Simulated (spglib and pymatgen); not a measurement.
```cif
data_Bi2Mg2Yb
_chemical_formula_sum 'Yb1 Mg2 Bi2'
_space_group_name_H-M_alt 'P-3m1'
_space_group_IT_number 164
_space_group_name_Hall '-P 3 2"'
_cell_length_a 4.78954
_cell_length_b 4.78954
_cell_length_c 7.70025
_cell_angle_alpha 90.000
_cell_angle_beta 90.000
_cell_angle_gamma 120.000
loop_
_atom_site_label
_atom_site_type_symbol
_atom_site_symmetry_multiplicity
_atom_site_Wyckoff_symbol
_atom_site_fract_x
_atom_site_fract_y
_atom_site_fract_z
_atom_site_occupancy
Yb1 Yb 1 a 0.00000 0.00000 0.00000 1
Mg1 Mg 2 d 0.66667 0.33333 0.37044 1
Bi1 Bi 2 d 0.33333 0.66667 0.23866 1
```

**Question.** Do the factor-group analysis of the Γ-point phonons.

**Answer.** Point group -3m, 5 atoms in the primitive cell, 15 modes. Γ = 2A1g + 2Eg + 3A2u + 3Eu. Acoustic: A2u + Eu. IR active: 2A2u + 2Eu. Raman active: 2A1g + 2Eg. Silent: none. (Labels as in phonopy's character tables, standard setting.)

The structure is the DFT-relaxed one (GGA, GGA+U or r2SCAN) of Materials Project entry mp-1068042. Worked out with spglib and pymatgen to 0.01 Å.
